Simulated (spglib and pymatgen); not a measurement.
This cell was written in a non-standard basis with a shifted origin.

```yaml
crystal:
  lattice:
    - [6.89454, 6.89454, 6.89454]
    - [6.89454, 3.44727, 3.44727]
    - [3.44727, 0.00000, -3.44727]
  atoms:
    - { symbol: Cu, position: [0.87332, 0.93485, 0.32445] }
    - { symbol: Cu, position: [0.37056, 0.43761, 0.82169] }
    - { symbol: Cu, position: [0.86780, 0.44313, 0.31893] }
    - { symbol: Cu, position: [0.87332, 0.93485, 0.82169] }
    - { symbol: Ni, position: [0.99625, 0.43761, 0.82169] }
    - { symbol: Yb, position: [0.74625, 0.43761, 0.82169] }
```

Question: Find the space group, the conventional cell and the occupied Wyckoff positions.

Answer: Cubic, point group -43m, Pearson symbol cF24; the primitive cell holds 6 atoms. Sites, in one of the equivalent choices of origin:

Space group F-43m (No. 216); a = b = c = 6.895 Å, α = β = γ = 90.00°

```tsv
atom	site	symmetry	x	y	z
Yb	4a	-43m	0.0000	0.0000	0.0000
Cu	16e	.3m	0.3757	0.3757	0.3757
Ni	4d	-43m	0.7500	0.7500	0.7500
```

The structure is the DFT-relaxed one (GGA, GGA+U or r2SCAN) of Materials Project entry mp-1077341. Analysis: spglib and pymatgen, 0.01 Å.
